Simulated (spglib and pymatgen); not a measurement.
Cr3PdN structure problem

```yaml
crystal:
  lattice:
    - [3.83993, 0.00000, 0.00000]
    - [0.00000, 3.83993, 0.00000]
    - [0.00000, 0.00000, 3.83993]
  atoms:
    - { symbol: Cr, position: [0.50000, 0.00000, 0.50000] }
    - { symbol: Cr, position: [0.00000, 0.50000, 0.50000] }
    - { symbol: Cr, position: [0.50000, 0.50000, 0.00000] }
    - { symbol: Pd, position: [0.00000, 0.00000, 0.00000] }
    - { symbol: N, position: [0.50000, 0.50000, 0.50000] }
```

Task: Give the reciprocal lattice vectors (with 2π) and the volume of the Brillouin zone.

Result: rows in 1/Å:
```
1.6363  0.0000  0.0000
0.0000  1.6363  0.0000
0.0000  0.0000  1.6363
```

Zone volume 4.381 Å⁻³.

Task: Reduce the Γ-centred 11×11×11 Monkhorst–Pack mesh by symmetry and time reversal: how many points are left?

Result: 56 of 1331.

The structure is the DFT-relaxed one (GGA, GGA+U or r2SCAN) of Materials Project entry mp-10373. Worked out with spglib and pymatgen to 0.01 Å.
